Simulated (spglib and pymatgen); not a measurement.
Space group P4/nmm, origin choice 1 (No. 129); a = b = 4.1059 Å, c = 6.4745 Å, α = β = γ = 90.00°

```tsv
atom	site	symmetry	x	y	z
Yb	2c	4mm	0.0000	0.5000	0.3179
Fe	2a	-4m2	0.0000	0.0000	0.0000
Si	2c	4mm	0.5000	0.0000	0.1669
```

Question: Generate every atomic position in the conventional cell.

Answer: 6 atoms, in fractional coordinates:

```csv
atom,x,y,z
Yb,0.0000,0.5000,0.3179
Yb,0.5000,0.0000,0.6821
Fe,0.0000,0.0000,0.0000
Fe,0.5000,0.5000,0.0000
Si,0.0000,0.5000,0.8331
Si,0.5000,0.0000,0.1669
```

Coordinates from mp-1072082 of the Materials Project (computed, not measured). By spglib and pymatgen, symprec 0.01 Å.
